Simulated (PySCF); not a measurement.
Gas-phase reaction: BF(OH)2 + 3 BH2F = 2 BO + 2 BF2 + 4 H2

Method: PySCF energies plus ideal-gas RRHO corrections (1 bar). † marks an energy on the PBE0/def2-TZVP geometry and frequencies; other levels use their own. 6-31G* has spherical d functions here. Open shells (unrestricted): BO (multiplicity 2), BF2 (multiplicity 2); the rest are closed-shell singlets. B3LYP is the form with VWN-RPA correlation. BF(OH)2, BH2F: computed as isolated molecules; such fragments, hydroxides, amides, oligomers or adducts are transient or little studied in the gas. The harmonic model lacks anharmonicity and excited electronic states, which grow with temperature; levels with a mode under 35 cm⁻¹ are left out. Internal rotation in BF(OH)2 is treated as a harmonic vibration of one conformer, which makes the entropy rough.

```csv
level,"ΔE electronic, kJ","ΔH°(298 K), kJ","ΔS°(298 K), J/K","ΔG°(1600 K), kJ"
B3LYP/def2-TZVP†,1057,979,478,170
BLYP/def2-TZVP†,986,907,478,99
HF/6-31G*,988,900,479,83
HF/def2-TZVP†,968,889,478,80
PBE/def2-SVP,1060,983,479,175
PBE/def2-TZVP†,1030,951,478,142
ωB97M-V/def2-TZVP†,1124,1045,478,237
```
ΔH° is lowest at HF/def2-TZVP† and highest at ωB97M-V/def2-TZVP†. No reference value is set beside these.
